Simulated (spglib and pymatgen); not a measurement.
An unreduced description of a crystal follows.

```
CELL_PARAMETERS angstrom
      5.71628     5.71628    -4.22438
     -5.71628     5.71628    -4.22438
     -5.71628     5.71628     4.22438
ATOMIC_POSITIONS crystal
  F  0.52982 0.91793 0.95002
  F  0.52982 0.41793 0.45002
  O  0.03002 0.31373 0.28502
  O  0.24772 0.23793 0.98792
  O  0.34672 0.84363 0.20862
  O  0.34552 0.17653 0.50832
  O  0.17192 0.95583 0.63002
  O  0.71292 0.47623 0.20742
  O  0.81192 0.59793 0.91212
  O  0.79902 0.25293 0.11522
  O  0.02962 0.52213 0.61502
  O  0.03002 0.75273 0.84602
  O  0.71412 0.65933 0.39172
  O  0.26062 0.58293 0.78482
  O  0.88772 0.88003 0.27002
  O  0.71412 0.17533 0.87572
  O  0.26062 0.02193 0.34582
  O  0.34672 0.35963 0.69262
  O  0.79902 0.81393 0.55422
  O  0.02962 0.08313 0.05402
  O  0.71292 0.99223 0.69142
  O  0.34552 0.66053 0.02432
  Rb 0.14892 0.61043 0.26162
  Rb 0.53392 0.60633 0.64252
  Rb 0.52572 0.22953 0.25752
  Rb 0.91072 0.22543 0.63842
  Sc 0.52982 0.67533 0.19262
  Sc 0.52982 0.16053 0.70742
  Si 0.22442 0.42163 0.76772
  Si 0.85122 0.10023 0.07312
  Si 0.20842 0.11623 0.44632
  Si 0.83522 0.41423 0.13232
  Si 0.22442 0.04103 0.14832
  Si 0.85122 0.71963 0.45372
  Si 0.83522 0.79483 0.75172
  Si 0.20842 0.73563 0.82692
```

Problem. Determine the space group and list the independent atoms.

Solution. Tetragonal, point group 4/m, Pearson symbol tI72; the primitive cell holds 36 atoms. Sites, in one of the equivalent choices of origin:

Space group I4/m (No. 87); a = 11.433 Å, b = 11.433 Å, c = 8.449 Å, α = 90.00°, β = 90.00°, γ = 90.00°

| atom | site | symmetry | x | y | z |
|---|---|---|---|---|---|
| Rb | 8h | m.. | 0.3116 | 0.3075 | 0.0000 |
| Sc | 4e | 4.. | 0.0000 | 0.0000 | 0.2426 |
| Si | 16i | 1 | 0.3134 | 0.0080 | 0.1903 |
| O | 8h | m.. | 0.3200 | 0.0379 | 0.0000 |
| O | 16i | 1 | 0.1837 | 0.0006 | 0.2580 |
| O | 16i | 1 | 0.1155 | 0.3847 | 0.2195 |
| F | 2a | 4/m.. | 0.0000 | 0.0000 | 0.0000 |
| F | 2b | 4/m.. | 0.0000 | 0.0000 | 0.5000 |

Coordinates from mp-1195951 of the Materials Project (computed, not measured). (spglib and pymatgen; tolerance 0.01 Å.)
